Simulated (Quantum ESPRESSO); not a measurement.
A self-consistent single point of the (100) slab of MgSe (cut from a parent of space group no. 225; 4 atoms in the cell) with Quantum ESPRESSO.

Method: PBE, GBRV 1.5 ultrasoft (PBE) pseudopotentials (plane waves; Quantum ESPRESSO).

The change in words: vacuum of 5 angstrom (first run: 14 Å). Reference geometry:
```
CELL_PARAMETERS angstrom
      3.88011     0.00000     0.00000
     -3.88011     3.88011     0.00000
      0.00000     0.00000    16.74361
ATOMIC_POSITIONS crystal
  Mg 0.00000 0.00000 0.58193
  Mg 0.00000 0.50000 0.41807
  Se 0.00000 0.00000 0.41807
  Se 0.00000 0.50000 0.58193
```

Reference input (self-consistent single point, DFT, PBE, plane waves, GBRV 1.5 ultrasoft (PBE) pseudopotentials): ecutwfc = 40 Ry; ecutrho = 200 Ry; occupations = smearing; smearing = fd; degauss = 0.00147 Ry; mixing_mode = local-TF; potentials = {Mg: mg_pbe_v1.4.uspp.F.UPF, Se: se_pbe_v1.uspp.F.UPF}; K_POINTS = automatic 4 4 1 0 0 0; conv_thr = 1e-09 Ry; mixing_beta = 0.4. This run's input differs from it in these lines:

```diff
@@ -27,6 +27,6 @@
 ATOMIC_POSITIONS bohr
-Mg    0.00000000    0.00000000   18.41274801
-Mg   -3.66616978    3.66616978   13.22808166
-Se    0.00000000    0.00000000   13.22808166
-Se   -3.66616978    3.66616978   18.41274801
+Mg    0.00000000    0.00000000    9.90898059
+Mg    3.66616978    3.66616978    4.72431586
+Se    0.00000000    0.00000000    4.72431586
+Se    3.66616978    3.66616978    9.90898059
 K_POINTS automatic
@@ -36,3 +36,3 @@
   -3.88010700     3.88010700     0.00000000
-   0.00000000     0.00000000    16.74360600
+   0.00000000     0.00000000     7.74360700
```

Output, abridged:

```
     Self-consistent Calculation

     iteration #  1     ecut=    40.00 Ry     beta= 0.40

     total energy              =    -338.25402895 Ry
     estimated scf accuracy    <       0.38179892 Ry

     iteration #  2     ecut=    40.00 Ry     beta= 0.40

     total energy              =    -338.13688663 Ry
     estimated scf accuracy    <       0.21389563 Ry

     iteration #  3     ecut=    40.00 Ry     beta= 0.40

     total energy              =    -338.16434718 Ry
     estimated scf accuracy    <       0.01586906 Ry

   [... 8 blocks of this kind left out ...]

     iteration # 12     ecut=    40.00 Ry     beta= 0.40

     total energy              =    -338.16416711 Ry
     estimated scf accuracy    <          1.9E-09 Ry

     iteration # 13     ecut=    40.00 Ry     beta= 0.40
     End of self-consistent calculation

     the Fermi energy is     4.0076 ev

!    total energy              =    -338.16416711 Ry
     estimated scf accuracy    <          1.0E-10 Ry
     smearing contrib. (-TS)   =      -0.00000000 Ry
     internal energy E=F+TS    =    -338.16416711 Ry

     convergence has been achieved in  13 iterations

     Forces acting on atoms (cartesian axes, Ry/au):

     atom    1 type  1   force =     0.00000000    0.00000000   -0.02235299
     atom    2 type  1   force =     0.00000000    0.00000000    0.02235299
     atom    3 type  2   force =     0.00000000    0.00000000   -0.01725976
     atom    4 type  2   force =     0.00000000    0.00000000    0.01725976

     Total force =     0.039939     Total SCF correction =     0.000032

          total   stress  (Ry/bohr**3)                   (kbar)     P=      -21.14
  -0.00015988   0.00000000   0.00000000          -23.52        0.00        0.00
  -0.00000000  -0.00015988   0.00000000           -0.00      -23.52        0.00
   0.00000000   0.00000000  -0.00011134            0.00        0.00      -16.38

   JOB DONE.
```

The run converged in 13 iterations. Against the reference run the free energy falls by 18.1 meV/atom, the largest force goes from 0.644 to 0.575 eV/Å and the gap on the mesh goes from 2.065 to 1.774 eV.

The starting cell has typed, rounded lattice constants, without a prior relaxation at this level. The slab is cut from that crystal, and its faces are unrelaxed. Its lattice was rescaled by up to half a per cent. Spin polarisation is off, though cut faces can carry moments; a gap of a slab can lie between surface states.
